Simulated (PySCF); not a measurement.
CH₄GeO₂, SMILES O=[CH][GeH2][OH].

Geometry: PBE-D3(BJ)/def2-SVP. The structure was generated by enumeration, and PubChem lists no compound with its InChIKey, so it may never have been made. Other conformers were not sampled.

Level of theory: PBE-D3(BJ)/def2-SVP (PySCF).

Frequencies are harmonic and unscaled.

```json
[
 {"mode": "1", "ν (cm⁻¹)": "55", "IR (km/mol)": "9.4", "moving atoms (share of kinetic energy)": "O 46 %, H 27 %, C 23 %"},
 {"mode": "2", "ν (cm⁻¹)": "112", "IR (km/mol)": "13.4", "moving atoms (share of kinetic energy)": "O 67 %, Ge 21 %, H 9 %"},
 {"mode": "3", "ν (cm⁻¹)": "202", "IR (km/mol)": "97.7", "moving atoms (share of kinetic energy)": "H 92 %"},
 {"mode": "4", "ν (cm⁻¹)": "293", "IR (km/mol)": "1.4", "moving atoms (share of kinetic energy)": "O 62 %, C 20 %, Ge 12 %"},
 {"mode": "5", "ν (cm⁻¹)": "372", "IR (km/mol)": "16.4", "moving atoms (share of kinetic energy)": "H 88 %"},
 {"mode": "6", "ν (cm⁻¹)": "578", "IR (km/mol)": "0.6", "moving atoms (share of kinetic energy)": "C 60 %, H 22 %, Ge 13 %"},
 {"mode": "7", "ν (cm⁻¹)": "627", "IR (km/mol)": "16.3", "moving atoms (share of kinetic energy)": "H 95 %"},
 {"mode": "8", "ν (cm⁻¹)": "669", "IR (km/mol)": "106.9", "moving atoms (share of kinetic energy)": "O 78 %, Ge 20 %"},
 {"mode": "9", "ν (cm⁻¹)": "752", "IR (km/mol)": "117.0", "moving atoms (share of kinetic energy)": "H 88 %"},
 {"mode": "10", "ν (cm⁻¹)": "806", "IR (km/mol)": "51.2", "moving atoms (share of kinetic energy)": "H 98 %"},
 {"mode": "11", "ν (cm⁻¹)": "839", "IR (km/mol)": "15.4", "moving atoms (share of kinetic energy)": "H 61 %, C 36 %"},
 {"mode": "12", "ν (cm⁻¹)": "905", "IR (km/mol)": "75.5", "moving atoms (share of kinetic energy)": "H 91 %"},
 {"mode": "13", "ν (cm⁻¹)": "1312", "IR (km/mol)": "24.2", "moving atoms (share of kinetic energy)": "H 82 %, C 11 %"},
 {"mode": "14", "ν (cm⁻¹)": "1752", "IR (km/mol)": "141.1", "moving atoms (share of kinetic energy)": "C 56 %, O 42 %"},
 {"mode": "15", "ν (cm⁻¹)": "2046", "IR (km/mol)": "107.9", "moving atoms (share of kinetic energy)": "H 99 %"},
 {"mode": "16", "ν (cm⁻¹)": "2098", "IR (km/mol)": "95.4", "moving atoms (share of kinetic energy)": "H 98 %"},
 {"mode": "17", "ν (cm⁻¹)": "2719", "IR (km/mol)": "182.3", "moving atoms (share of kinetic energy)": "H 92 %"},
 {"mode": "18", "ν (cm⁻¹)": "3735", "IR (km/mol)": "58.7", "moving atoms (share of kinetic energy)": "H 94 %"}
]
```
